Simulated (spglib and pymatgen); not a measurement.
**Cs$_{2}$K$_{2}$Cd$_{3}$O$_{5}$ structure problem**

```yaml
crystal:
  lattice:
    - [6.71165, 0.00000, 0.00000]
    - [2.98352, 8.95495, 0.00000]
    - [2.66364, 3.28837, 8.62632]
  atoms:
    - { symbol: K, position: [0.05680, 0.95180, 0.69440] }
    - { symbol: K, position: [0.94320, 0.04820, 0.30560] }
    - { symbol: K, position: [0.24130, 0.57140, 0.97710] }
    - { symbol: K, position: [0.75870, 0.42860, 0.02290] }
    - { symbol: Cs, position: [0.04910, 0.57510, 0.64900] }
    - { symbol: Cs, position: [0.95090, 0.42490, 0.35100] }
    - { symbol: Cs, position: [0.61070, 0.28800, 0.75450] }
    - { symbol: Cs, position: [0.38930, 0.71200, 0.24550] }
    - { symbol: Cd, position: [0.59880, 0.81890, 0.50310] }
    - { symbol: Cd, position: [0.40120, 0.18110, 0.49690] }
    - { symbol: Cd, position: [0.12630, 0.14040, 0.90840] }
    - { symbol: Cd, position: [0.87370, 0.85960, 0.09160] }
    - { symbol: Cd, position: [0.43250, 0.17020, 0.17080] }
    - { symbol: Cd, position: [0.56750, 0.82980, 0.82920] }
    - { symbol: O, position: [0.81760, 0.71770, 0.98060] }
    - { symbol: O, position: [0.18240, 0.28230, 0.01940] }
    - { symbol: O, position: [0.43560, 0.36430, 0.25840] }
    - { symbol: O, position: [0.56440, 0.63570, 0.74160] }
    - { symbol: O, position: [0.31980, 0.99860, 0.40490] }
    - { symbol: O, position: [0.68020, 0.00140, 0.59510] }
    - { symbol: O, position: [0.11030, 0.25290, 0.65440] }
    - { symbol: O, position: [0.88970, 0.74710, 0.34560] }
    - { symbol: O, position: [0.76770, 0.12190, 0.03960] }
    - { symbol: O, position: [0.23230, 0.87810, 0.96040] }
```

Task: Give the reciprocal lattice vectors (with 2π) and the volume of the Brillouin zone.

Result: rows in 1/Å:
```
 0.9362  -0.3119  -0.1702
 0.0000   0.7016  -0.2675
 0.0000   0.0000   0.7284
```

Zone volume 0.4784 Å⁻³.

Task: Reduce the Γ-centred 8×6×6 Monkhorst–Pack mesh by symmetry and time reversal: how many points are left?

Result: 148 of 288.

Coordinates from mp-650532 of the Materials Project (computed, not measured). (spglib and pymatgen; tolerance 0.01 Å.)
